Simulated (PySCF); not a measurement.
Se(Me)(NH2) (CH5NSe), SMILES C[Se]N. Geometry: PBE-D3(BJ)/def2-SVP. Other conformers were not sampled.

The numbers are results of PBE-D3(BJ)/def2-SVP (PySCF), not measurements.

Harmonic wavenumbers (cm⁻¹): 143, 211, 359, 538, 566, 768, 859, 864, 1003, 1228, 1378, 1393, 1510, 2969, 3083, 3086, 3398, 3503. Rotational constants (GHz): 12.64, 6.627, 4.590; symmetry number 1.

Task: Work out the zero-point energy and the ideal-gas rigid-rotor harmonic-oscillator thermochemistry at 298.15 K and 1 atm.

Result: ZPE = ½ Σ hcν = ½ × 26858 cm⁻¹ = 38.40 kcal/mol. H − E(el) = 42.15 kcal/mol. Entropy in cal/(mol K): translation 40.00, rotation 24.24, vibration 7.74, total 71.98. G − E(el) = 20.69 kcal/mol. Cp = 18.18 cal/(mol K). Modes under 150 cm⁻¹ make the vibrational entropy uncertain.
